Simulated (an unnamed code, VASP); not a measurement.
**AsN (NiAs type (invented)) in two plane-wave programs**

Wanted: the spread between two codes on one cell, functional and k mesh. The cell is generated by rule, not measured, and may not be a known phase. The cell is taken from a series of runs on this material, whose earlier steps may have relaxed, scaled, displaced or heated it; both programs get it as it stands.

Method: plane waves, with VASP 6.6.1 beside it; PBEsol, in the unnamed code.

### Step 1. Starting point

Symmetry: P6_3/mmc, No. 194, hexagonal system. Conventional cell: a = 3.085 Å, b = 3.085 Å, c = 5.757 Å, α = 90.00°, β = 90.00°, γ = 120.00°. Nearest to As lie 6 N at 2.29 Å. N has 6 As at 2.29 Å nearest. Farther neighbours and most contacts between anions are not listed.

Coordinates:

```cif
data_structure
_symmetry_space_group_name_H-M 'P6_3/mmc'
_symmetry_Int_Tables_number 194
_cell_length_a 3.0854
_cell_length_b 3.0854
_cell_length_c 5.7569
_cell_angle_alpha 90.000
_cell_angle_beta 90.000
_cell_angle_gamma 120.000
_cell_volume 47.46
loop_
_atom_site_label
_atom_site_type_symbol
_atom_site_symmetry_multiplicity
_atom_site_Wyckoff_symbol
_atom_site_fract_x
_atom_site_fract_y
_atom_site_fract_z
_atom_site_occupancy
As1 As 2 a 0.00000 0.00000 0.00000 1
N1 N 2 c 0.33333 0.66667 0.25000 1
```

### Step 2. VASP: relaxation of cell and atoms, PBEsol

The relaxed volume is the usual yardstick between codes: in a stiff, nearly cubic crystal its relative difference is about their pressure difference at one cell divided by the bulk modulus.

Lines of VASP's logs that name or quote its potential files are left out.

Contents of INCAR:

```
SYSTEM = AsN
PREC = Accurate
ENCUT = 600
EDIFF = 1E-07
NELM = 120
ISMEAR = 0
SIGMA = 0.1
LREAL = .FALSE.
ALGO = Normal
GGA = PS
NBANDS = 16
LORBIT = 11
LWAVE = .FALSE.
LCHARG = .FALSE.
ISIF = 3
IBRION = 2
NSW = 80
EDIFFG = -0.005
LASPH = .TRUE.
GGA_COMPAT = .FALSE.
NELMIN = 4
```

Contents of POSCAR:

```
AsN
1.0
    3.0854180000      0.0000000000      0.0000000000
   -1.5427090000      2.6720500000      0.0000000000
    0.0000000000      0.0000000000      5.7568720000
As N
2 2
Direct
    0.0000000000      0.0000000000      0.0000000000
    0.0000000000      0.0000000000      0.5000000000
    0.3333333957      0.6666667914      0.2500000000
    0.6666666043      0.3333332086      0.7500000000
```

Contents of KPOINTS:

```
Automatic mesh
0
Gamma
15 15 8
0 0 0
```

PAW data sets: As and N (PBE family, release 64).

Command:

```sh
> mpirun -np 1 vasp_std
```

Numbers of over 12 decimals in the logs are rounded to 6 here.

The log of the run:

```text
[banner, memory and clock lines left out]
running    1 mpi-ranks, on    1 nodes
 distrk:  each k-point on    1 cores,    1 groups
 distr:  one band on    1 cores,    1 groups

 POSCAR found type information on POSCAR AsN
 POSCAR found :  2 types and       4 ions
|                                                                             |
|               ----> ADVICE to this user running VASP <----                  |
|                                                                             |
|     You enforced a specific xc type in the INCAR file but a different       |
|     [... a line on the potential file left out ...]
|     I HOPE YOU KNOW WHAT YOU ARE DOING!                                     |
|                                                                             |

 LDA part: xc-table for (Slater+PW92), standard interpolation
 POSCAR, INCAR and KPOINTS ok, starting setup
 FFT: planning ... GRIDC
 FFT: planning ... GRID_SOFT
 FFT: planning ... GRID
 WAVECAR not read
 entering main loop
       N       E                     dE             d eps       ncg     rms          rms(c)
DAV:   1     0.749246014584E+02    0.74925E+02   -0.10921E+04  4320   0.130E+03
DAV:   2    -0.212545010192E+02   -0.96179E+02   -0.92574E+02  6248   0.232E+02
DAV:   3    -0.256384662354E+02   -0.43840E+01   -0.43631E+01  5048   0.547E+01
DAV:   4    -0.256654084254E+02   -0.26942E-01   -0.26913E-01  5248   0.432E+00
DAV:   5    -0.256655593897E+02   -0.15096E-03   -0.15086E-03  4896   0.281E-01    0.103E+01
DAV:   6    -0.236375701232E+02    0.20280E+01   -0.12377E+01  5496   0.240E+01    0.489E+00
DAV:   7    -0.234544306564E+02    0.18314E+00   -0.13439E+00  5064   0.890E+00    0.313E+00
DAV:   8    -0.234655332341E+02   -0.11103E-01   -0.34775E-01  5272   0.439E+00    0.166E+00
DAV:   9    -0.234355788287E+02    0.29954E-01   -0.84789E-02  5096   0.210E+00    0.318E-01
DAV:  10    -0.234360911865E+02   -0.51236E-03   -0.55043E-03  4856   0.562E-01    0.199E-01
DAV:  11    -0.234357932196E+02    0.29797E-03   -0.67633E-04  5448   0.191E-01    0.461E-02
DAV:  12    -0.234357835050E+02    0.97146E-05   -0.69537E-05  5416   0.641E-02    0.503E-03
DAV:  13    -0.234357837790E+02   -0.27408E-06   -0.11729E-06  5456   0.818E-03    0.520E-03
DAV:  14    -0.234357836321E+02    0.14691E-06   -0.80560E-08  2272   0.244E-03    0.270E-03
DAV:  15    -0.234357835119E+02    0.12026E-06   -0.41606E-08  2224   0.147E-03    0.111E-03
DAV:  16    -0.234357834398E+02    0.72114E-07   -0.13828E-08  2200   0.915E-04
   1 F= -.23435783E+02 E0= -.23433914E+02  d E =-.234358E+02
[...]
2 F= -.23436055E+02 E0= -.23434175E+02  d E =-.271704E-03
[...]
3 F= -.23436086E+02 E0= -.23434203E+02  d E =-.302306E-03
[...]
4 F= -.23436118E+02 E0= -.23434232E+02  d E =-.319649E-04
 trial-energy change:   -0.000032  1 .order   -0.000031   -0.000175    0.000113
 step:   0.6507(harm=  0.6440)  dis= 0.00000  next Energy=   -23.436140 (dE=-0.538E-04)
 bond charge predicted
       N       E                     dE             d eps       ncg     rms          rms(c)
DAV:   1    -0.234361491903E+02   -0.31533E-04   -0.15508E-03  4368   0.292E-01    0.293E-02
DAV:   2    -0.234361429274E+02    0.62630E-05   -0.32756E-05  5216   0.422E-02    0.147E-02
DAV:   3    -0.234361400540E+02    0.28733E-05   -0.29046E-06  5192   0.128E-02    0.604E-03
DAV:   4    -0.234361394611E+02    0.59291E-06   -0.10893E-06  4904   0.752E-03    0.105E-03
DAV:   5    -0.234361394558E+02    0.53220E-08   -0.38044E-08  2224   0.159E-03
   5 F= -.23436139E+02 E0= -.23434255E+02  d E =-.537097E-04
 curvature:  -0.45 expect dE=-0.814E-07 dE for cont linesearch -0.179E-08
 trial: gam=-0.01240 g(F)=  0.222E-41 g(S)=  0.182E-06 ort =-0.957E-06 (trialstep = 0.980E+00)
 search vector abs. value=  0.241E-06
 reached required accuracy - stopping structural energy minimisation
```

Parts of OUTCAR (step 2):

```text
ion  position               nearest neighbor table
   1  0.000  0.000  0.000-   4 2.29   3 2.29   4 2.29   3 2.29   4 2.29   3 2.29   2 2.88   2 2.88

  LATTYP: Found a hexagonal cell.
 ALAT       =     3.0854180000
 C/A-ratio  =     1.8658321174

 Subroutine GETGRP returns: Found 24 space group operations
 (whereof 12 operations were pure point group operations)

The static configuration has the point symmetry D_3d.
 The point group associated with its full space group is D_6h.

 Found    135 irreducible k-points:

   k-points           NKPTS =    135   k-points in BZ     NKDIM =    135   number of bands    NBANDS=     16

   dimension x,y,z NGX =    28 NGY =   28 NGZ =   48
   dimension x,y,z NGXF=    56 NGYF=   56 NGZF=   96

   ENCUT  =  600.0 eV  44.10 Ry    6.64 a.u.   6.16  6.16 11.50*2*pi/ulx,y,z

   NELECT =      20.0000    total number of electrons

 k-points in reciprocal lattice and weights: Automatic mesh
   0.00000000  0.00000000  0.00000000       0.001
   0.06666667 -0.00000000  0.00000000       0.003
   0.13333333  0.00000000  0.00000000       0.003
   0.20000000 -0.00000000  0.00000000       0.003
   0.26666667  0.00000000  0.00000000       0.003
   0.33333333  0.00000000  0.00000000       0.003
   0.40000000 -0.00000000  0.00000000       0.003
   0.46666667 -0.00000000  0.00000000       0.003
   0.06666667  0.06666667  0.00000000       0.003
[...]
0.33333333  0.26666667  0.50000000       0.007
   0.33333333  0.33333333  0.50000000       0.001

 average (electrostatic) potential at core
       1 -48.2545       2 -48.2545       3 -61.8290       4 -61.8290

 E-fermi :   7.6758

 k-point     1 :       0.0000    0.0000    0.0000
  band No.  band energies     occupation
    ...
      6       5.2517      2.00000
      7       5.2517      2.00000
      8       5.6762      2.00000
      9       5.6762      2.00000
     10       7.6196      1.57389
     11       9.7151      0.00000
     12      11.6390      0.00000
     13      11.6390      0.00000
     14      11.6716      0.00000
     15      11.6716      0.00000
    ...

 k-point     2 :       0.0667   -0.0000    0.0000
  band No.  band energies     occupation
    ...
      5       3.6815      2.00000
      6       4.8897      2.00000
      7       5.0375      2.00000
      8       5.4835      2.00000
      9       5.7463      2.00000
     10       8.1647      0.00000
     11       9.1421      0.00000
     12      11.3309      0.00000
     13      11.4676      0.00000
     14      11.8010      0.00000
    ...

 k-point     3 :       0.1333    0.0000    0.0000
  band No.  band energies     occupation
    ...
      5       3.7823      2.00000
      6       3.8007      2.00000
      7       4.6207      2.00000
      8       5.6405      2.00000
      9       5.7762      2.00000
     10       7.9115      0.00086
     11       8.9220      0.00000
     12      10.8153      0.00000
     13      11.0371      0.00000
     14      11.8232      0.00000
    ...

  Total       -0.0027179     -0.0027179     -0.0005255      0.0000000      0.0000000      0.0000000
  in kB       -0.0914986     -0.0914985     -0.0176911      0.0000000      0.0000000      0.0000000
  external PRESSURE =      -0.0668961 kB  Pullay stress =       0.0000000 kB

  energy-cutoff  :      600.00
  volume of cell :       47.59
      direct lattice vectors                 reciprocal lattice vectors
     3.092470083 -0.000000000  0.000000000     0.323366103  0.186695533  0.000000000
    -1.546235041  2.678157280 -0.000000000     0.000000000  0.373391065  0.000000000
     0.000000000 -0.000000000  5.746336337     0.000000000  0.000000000  0.174023924

 POSITION                                       TOTAL-FORCE (eV/Angst)
 -----------------------------------------------------------------------------------
      0.00000     -0.00000      0.00000         0.000000     -0.000000     -0.000000
      0.00000     -0.00000      2.87317         0.000000      0.000000     -0.000000
      0.00000      1.78544      1.43658        -0.000000     -0.000000      0.000000
      1.54624      0.89272      4.30975         0.000000      0.000000      0.000000
 -----------------------------------------------------------------------------------
    total drift:                                0.000000     -0.000000      0.000000

  FREE ENERGIE OF THE ION-ELECTRON SYSTEM (eV)
  ---------------------------------------------------
  free  energy   TOTEN  =       -23.4361394558 eV

  energy  without entropy=      -23.4323708528  energy(sigma->0) =      -23.43425515

 reached required accuracy - stopping structural energy minimisation

 total charge
# of ion       s       p       d       tot
------------------------------------------
    1        1.413   1.042   0.109   2.564
    2        1.413   1.042   0.109   2.564
    3        1.312   2.212   0.000   3.524
    4        1.312   2.212   0.000   3.524
--------------------------------------------------
tot          5.450   6.507   0.219  12.175

[... 3 further parts left out ...]
```

The run keeps the 24 symmetry operations of its start, so it cannot find a distortion of lower symmetry.

### Step 3. The unnamed code: relaxation of cell and atoms, PBEsol

The unnamed code runs on its default PAW (the set named soft_2) files.

The same cell, functional, mesh and smearing now go to the unnamed code, which takes its cutoff from its data sets.

Contents of input.yaml:

```yaml
crystal:
  lattice:
    - [3.0854178907, 0.0, 0.0]
    - [-1.5427089454, 2.6720502746, 0.0]
    - [0.0, 0.0, 5.7568716954]
  atoms:
    - { symbol: As, position: [0.0, 0.0, 0.0] }
    - { symbol: As, position: [0.0, 0.0, 0.5] }
    - { symbol: "N", position: [0.3333333333, 0.6666666667, 0.25] }
    - { symbol: "N", position: [0.6666666667, 0.3333333333, 0.75] }
kpoints:
  mp_grid: { grid: [15, 15, 8] }
hamiltonian:
  xc: pbesol
scf:
  occupations: { method: gaussian, width: 0.1 }
output:
  forces: true
  stress: true
  eigenvalues: true
  write_density: true
  write_potential: true
  elf: true
  volumetric_format: npy
relax:
  adjacent_minimum: "off"
  f_tol: 0.005
  max_steps: 80
  cell: { stress_tol: 0.05 }
```

Command:

```sh
> dft run input.yaml --threads 2 --pin off --max-ram 5120MiB --backend cpu --events-out ev --progress --plain --runs-dir out
```

The log of the run:

```text
Engine: dft, x86_64-unknown-linux-gnu
Pseudopotentials: kind: paw
Pseudopotential: As, paw, valence charge 15, recommended cutoff 420 eV (normal), As.paw
Pseudopotential: N, paw, valence charge 5, recommended cutoff 420 eV (normal), N.paw
Functional definition: PBEsol
  exchange = pbesol_x
  correlation = pbesol_c
Crystal: 4 atoms, lattice volume = 47.462 Å³
Basis set: ecut = 420 eV, 931 PW (Γ), exchange–correlation on 48×48×80 points (8 copies of the dense FFT grid, shifted against one another)
Bands: 24, of which v1, the nominal top of the filled ones, is band 20 counted from 1 (19 counted from 0)
Symmetry: 24 space group operations
Space group: P63/mmc (ITA 194), of the structure as read, at distance tolerance 3.6e-5 Å
k-points: 135 of 1800
Non-local potential: As, projectors of the file, l = 0: 2, l = 1: 2, l = 2: 3, l = 3: 1
Non-local potential: N, projectors of the file, l = 0: 2, l = 1: 2, l = 2: 1
PAW form: soft (Blöchl's): semilocal exchange-correlation on the pseudo side does not see the compensation charge
PAW frozen core: As, regenerated for the run's functional, and the local potential with it (the file was generated under x = pbe(κ = 0.804, μ = 0.219515), c = pbe(β = 0.066725))
PAW frozen core: N, regenerated for the run's functional, and the local potential with it (the file was generated under x = pbe(κ = 0.804, μ = 0.219515), c = pbe(β = 0.066725))
PAW one-centre angular grid: As, 590 points (default); XC on 64 Gauss nodes
PAW one-centre angular grid: N, 110 points (default); XC on 64 Gauss nodes
Initial density: superposition of atomic densities (neutral atoms: chi_scale 0, normalization atom), corrected by the library's trained network
Initial wavefunctions: pseudopotential atomic-orbital guess
Functional: x = pbesol(κ = 0.804, μ = 0.123457), c = pbesol(β = 0.046)
SCF iter   1: F=—  HF=-10378.988863 eV  |F-HF|=—  |Δ(HF+E_count)|=         —  Δρ=1.65e-2  dr2=1.37e-1  ethr=1.77e-3  ⟨swp⟩=5.1  Hψ=12655  notcnv=0
preconditioner: auto → Kerker (q_TF=auto, 2.652 Å⁻¹)  [metal: Δε(μ)=0.032 eV  Ē_g=10.316 eV  σ=0.100 eV  W_gap=0.18  n_scr=22 (ndim 8)  ℏωp=24.1 eV  f_vac=0.000  D(μ)=0.83/eV (n_scr^D=2)]
SCF iter   2: F=—  HF=-10378.958234 eV  |F-HF|=—  |Δ(HF+E_count)|=   3.06e-2  Δρ=2.60e-3  dr2=3.02e-3  ethr=3.43e-4  ⟨swp⟩=2.0  Hψ=5190  notcnv=0  defer=10
SCF iter   3: F=—  HF=-10378.957843 eV  |F-HF|=—  |Δ(HF+E_count)|=   3.92e-4  Δρ=1.66e-3  dr2=1.39e-3  ethr=7.56e-6  ⟨swp⟩=2.4  Hψ=5048  notcnv=0  defer=10
SCF iter   4: F=—  HF=-10378.957694 eV  |F-HF|=—  |Δ(HF+E_count)|=   1.49e-4  Δρ=5.44e-4  dr2=1.96e-4  ethr=3.48e-6  ⟨swp⟩=2.4  Hψ=5148  notcnv=0  defer=10
SCF iter   5: F=—  HF=-10378.957616 eV  |F-HF|=—  |Δ(HF+E_count)|=   7.75e-5  Δρ=1.81e-4  dr2=1.35e-5  ethr=4.89e-7  ⟨swp⟩=2.0  Hψ=5870  notcnv=0  defer=10
SCF iter   6: F=—  HF=-10378.957638 eV  |F-HF|=—  |Δ(HF+E_count)|=   2.15e-5  Δρ=3.07e-5  dr2=4.54e-7  ethr=3.37e-8  ⟨swp⟩=2.0  Hψ=4563  notcnv=0  defer=10
SCF iter   7: F=-10378.957638 eV  HF=-10378.957638 eV  |F-HF|=4.07e-10  |Δ(HF+E_count)|=   1.59e-7  Δρ=7.52e-6  dr2=2.65e-8  ethr=2.50e-10  ⟨swp⟩=8.0  Hψ=20063  notcnv=0
SCF 1 converged in 7 iterations: F = -10378.957638 eV  dr2 = 2.65e-8
  greatest PAW one-centre occupation: 1.000 electrons in one spin orbital (limit 2), on the As atom at site 0 (counted from 0), in its partial waves of l = 2
relax step   1: F+E_penalty+E_count = -10378.95763795 eV  Δ(F+E_penalty+E_count) = +0.000e0 eV  max|allowed force component| = 3.701e-17 eV/Å  Δτ_max = 0.0000 Å  P = +0.134 GPa  Ω = 47.462 Å³  (7 SCF iters, dr2 threshold 1.00e-7 eV, accepted)
[...]
relax step   2: F+E_penalty+E_count = -10378.95764991 eV  Δ(F+E_penalty+E_count) = -1.196e-5 eV  max|allowed force component| = 1.480e-16 eV/Å  Δτ_max = 0.0000 Å  P = +0.130 GPa  Ω = 47.557 Å³  energy of the carried Pulay correction = -3.171e-4 eV  (4 SCF iters, dr2 threshold 3.95e-7 eV, accepted)
[...]
relax step   3: F+E_penalty+E_count = -10378.95769704 eV  Δ(F+E_penalty+E_count) = -4.713e-5 eV  max|allowed force component| = 4.071e-16 eV/Å  Δτ_max = 0.0000 Å  P = -0.039 GPa  Ω = 47.576 Å³  energy of the carried Pulay correction = -3.453e-4 eV  (4 SCF iters, dr2 threshold 4.00e-7 eV, accepted)
[...]
relax step   4: F+E_penalty+E_count = -10378.95772232 eV  Δ(F+E_penalty+E_count) = -2.527e-5 eV  max|allowed force component| = 2.961e-16 eV/Å  Δτ_max = 0.0000 Å  P = -0.002 GPa  Ω = 47.567 Å³  energy of the carried Pulay correction = -3.214e-4 eV  (3 SCF iters, dr2 threshold 7.75e-9 eV, accepted)
[...]
relax step   5: F+E_penalty+E_count = -10378.95803988 eV  Δ(F+E_penalty+E_count) = -3.176e-4 eV  max|allowed force component| = 4.718e-16 eV/Å  Δτ_max = 0.0000 Å  P = +0.008 GPa  Ω = 47.567 Å³  stress off target by 1.50e-2 GPa  SCF on the basis re-selected at this cell (its energy is not comparable with the rows above)  (5 SCF iters)
basis re-selected at this cell: Δ(F+E_penalty+E_count) = -3.176e-4 eV, ΔP = +0.011 GPa vs the last step (what re-selecting the basis moved, of the pressure what is left beyond the Pulay correction that the steps carried, after the strain that the cell walked since its last selection, with what the two solves' SCF thresholds leave and, on support functions, any second-order correction that the steps lacked; it is no m [...]
SCF converged after 5 iterations
Free energy (F): -10378.958040 eV
Harris-Foulkes:  -10378.958040 eV  (|F-HF|=1.09e-11)
Internal energy: -10378.954273 eV  (E = F + TS)
E sigma→0 (E₀):  -10378.956157 eV
Entropy (-TS):   -0.003767 eV (-0.942 meV/atom)
Fermi energy:    13.384267 eV
--- Per-component energies (eV) ---
  E_band       = -357.120482
  E_kinetic    = 456.318360
  E_local      = -3074.659267  (includes V_loc(G=0)·N_el)
  E_nonlocal   = -1243.721243
  E_hartree    = 1692.048634
  E_xc         = -276.330925
  E_vxc        = -310.074040  (∫ρ·V_xc dr)
  E_paw        = -3825.821684  (= ΣΔE_a)
  E_vpaw       = 430.918294  (= ΣTr[D̂ρ^β])
  E_aug_tail   = 0.000188  (compensation charges beyond the density's cutoff)
  E_ewald      = -4108.777391
  E_core_change = 1.989055  (= ΣΔE_core)
  E_smearing   = -0.003767  (= −TS)
  E_closure    = -0.000000  (closes the sum)
  Σ components = -10378.958040   (vs F -10378.958040, Δ=0.00e0)
--- Forces (eV/Å), atoms counted from 1 ---
  atom   1  As    -0.00000000     0.00000000     0.00000000
  atom   2  As    -0.00000000     0.00000000     0.00000000
  atom   3  N      0.00000000     0.00000000     0.00000000
  atom   4  N     -0.00000000    -0.00000000     0.00000000
  max |Σ_I F_I| component: 1.85e-16 eV/Å
--- Stress (GPa, compression-positive) ---
        0.015029      -0.000000       0.000000
       -0.000000       0.015029       0.000000
        0.000000       0.000000      -0.004735
  P = ⅓ Tr σ = 0.0084 GPa (0.084 kbar)
--- Band table (eV; the first three rows and the last of 135) ---
  k-point 0: bands = [... 16 lower, 10.9544, 11.3813, 11.3813, 13.3202, 15.4207, 17.3396, 17.3396, 17.3762]
  k-point 1: bands = [... 16 lower, 10.9726, 11.3677, 11.3677, 13.1947, 15.5411, 17.3128, 17.3128, 17.3505]
  k-point 2: bands = [... 16 lower, 11.0238, 11.3276, 11.3276, 12.8662, 15.8536, 17.2518, 17.2518, 17.2874]
  k-point 134: bands = [... 16 lower, 10.1390, 10.1390, 10.4121, 10.4121, 12.4413, 12.4413, 18.0829, 18.0829]
--- Relaxed structure (4 steps of the walk, 4 accepted, 1 SCFs on fresh bases) ---
  F+E_penalty+E_count = -10378.95803988 eV   max|allowed force component| = 4.718e-16 eV/Å   (the final SCF, on the basis selected at the relaxed cell)
  cell:  # Å, volume = 47.5669 Å³
    - [3.092451, 2.893338348898461e-11, 0]
    - [-1.546225, 2.678141, 0]
    - [0, 0, 5.743396]
  atoms:
    - { symbol: As, position: [0, 0, 0] }
    - { symbol: As, position: [0, 0, 0.5] }
    - { symbol: N, position: [0.333333, 0.666667, 0.25] }
    - { symbol: N, position: [0.666667, 0.333333, 0.750000] }
```

Wall time 22 s (2 threads of Intel Xeon Platinum 8259CL at 2.50GHz (Skylake/Cascade Lake), shared host).

In the SCF lines HF is the Harris–Foulkes energy and dr2 the Hartree energy of the density residual, in eV; the loop may stop once dr2 is under the threshold and the program's other checks hold. Hψ counts applications of the Hamiltonian.

### Step 4. Side by side

Known differences besides the potentials themselves: the data sets hold 40 valence electrons in the unnamed code (on its default PAW (the set named soft_2) files) and 20 in VASP; the cutoff is 420 eV in the unnamed code and 600 eV in VASP; the unnamed code makes its cores anew for this functional, VASP keeps those of its PBE data sets; the unnamed code adds a Pulay correction to the stress that steers its cell, VASP none. Total energies have different zeros and are not compared.

Compared:

```tsv
quantity	unnamed code	VASP	difference
volume (Å³)	47.57	47.59	-0.05 %
edge a after relaxation, in the typed setting (Å)	3.092	3.092	+0.00 %
edge c after relaxation, in the typed setting (Å)	5.743	5.746	-0.05 %
```

### Step 5. What came out

| Quantity | Value |
| --- | --- |
| difference in volume (relaxation of cell and atoms, PBEsol) | -0.052 % |

In words: The difference in volume is -0.052 % (relaxation of cell and atoms, PBEsol), within the 1.2 % picked in this series as the mark of a large difference, as far as the stopping tolerances let one tell. The data sets hold unlike numbers of valence electrons (40 in the unnamed code and 20 in VASP), so part of the differences may come from the potentials. 1 further pair of this series is not shown here. How closely two codes agree says nothing of how well the functional describes the real material.

[Lines on the potential files, build, host, timing and source positions are cut from VASP's logs without a mark.]

[Logs are printed without paths, hosts, clocks, repeated set-up lines and the standing remarks that a program may print on its own settings, such as how far it seeks lower states.]

[Hosts, paths, dates, database ids (printed as entryN), source tags and the programs' standing remarks are cut or masked in the printed files.]

[VASP runs that did not converge can be left out without a line of their own.]
